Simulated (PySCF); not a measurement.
Gas-phase reaction: 3 InCl3 + 2 InH → InH2Cl + 4 InCl2

Method: PySCF energies plus ideal-gas RRHO corrections (1 bar). † marks an energy on the PBE0/def2-TZVP geometry and frequencies; other levels use their own. CCSD(T) freezes the core. Open shells (unrestricted): InCl2 (multiplicity 2); the rest are closed-shell singlets. In: scalar-relativistic def2 core potential, no spin-orbit coupling. InH, InH2Cl, InCl2: computed as isolated molecules; such fragments, hydroxides, amides, oligomers or adducts are transient or little studied in the gas. CCSD(T) isn't extrapolated to the basis-set limit; its ΔH°(298 K) is 187.5 kJ in def2-SVP and 175.3 kJ in def2-TZVPP. The harmonic model lacks anharmonicity and excited electronic states, which grow with temperature; levels with a mode under 35 cm⁻¹ are left out. Soft modes under 120 cm⁻¹ make the harmonic entropy rough for InCl3, InCl2.

ΔH° and ΔS° at 298 K: CCSD(T)/def2-SVP† 187 kJ, 94 J/K; HF/def2-TZVP† 67 kJ, 94 J/K; PBE/def2-TZVP† 104 kJ, 94 J/K; PBE0/def2-SVP† 116 kJ, 94 J/K; PBE0/def2-TZVP 119 kJ, 94 J/K.

Task: With the heat capacities included, give log10 K (1 bar) at 500, 1000, 1200, 1800, 2500 K from CCSD(T)/def2-SVP†, HF/def2-TZVP†, PBE/def2-TZVP†, PBE0/def2-SVP†, PBE0/def2-TZVP.

Result: 
| T (K) | CCSD(T)/def2-SVP† | HF/def2-TZVP† | PBE/def2-TZVP† | PBE0/def2-SVP† | PBE0/def2-TZVP |
|---|---|---|---|---|---|
| 500 | -14.7 | -2.2 | -6.0 | -7.3 | -7.6 |
| 1000 | -5.2 | 1.1 | -0.8 | -1.5 | -1.6 |
| 1200 | -3.7 | 1.6 | 0.0 | -0.6 | -0.7 |
| 1800 | -1.1 | 2.4 | 1.3 | 0.9 | 0.8 |
| 2500 | 0.2 | 2.7 | 2.0 | 1.7 | 1.6 |
